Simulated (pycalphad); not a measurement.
All values are pycalphad results on the COST 507 light-alloy database (1999) (1 atm), not direct measurements. The database dates from 1999; later assessments differ in places, in temperatures and in the compounds included.

Molar enthalpy of Sn-4.16Al (at.%) in equilibrium (SER reference):

```tsv
T (°C)	H (kJ/mol)	phases
377	17.89	LIQUID
357	17.32	LIQUID
337	16.75	LIQUID
317	16.17	LIQUID
307	15.88	LIQUID
297	15.59	LIQUID
277	14.85	LIQUID + FCC_A1
257	14.08	LIQUID + FCC_A1
237	13.35	LIQUID + FCC_A1
227	6.02	BCT_A5 + FCC_A1
217	5.69	BCT_A5 + FCC_A1
197	5.04	BCT_A5 + FCC_A1
177	4.40	BCT_A5 + FCC_A1
157	3.78	BCT_A5 + FCC_A1
137	3.18	BCT_A5 + FCC_A1
117	2.58	BCT_A5 + FCC_A1
97	2.00	BCT_A5 + FCC_A1
77	1.43	BCT_A5 + FCC_A1
57	0.87	BCT_A5 + FCC_A1
37	0.33	BCT_A5 + FCC_A1
```

Cooling from 297 °C to 227 °C, across the freezing range, releases 9.6 kJ/mol, or 83.4 J/g. The slope is 29 J/(mol K) in the liquid and 33 J/(mol K) just below the solidus, where it includes any heat of precipitation. Liquidus 293 °C, solidus 229 °C. Changes were sought between steps of 10 K, so a narrower field can be missed.

FCC_A1 is fcc; BCT_A5 is bct (Sn).
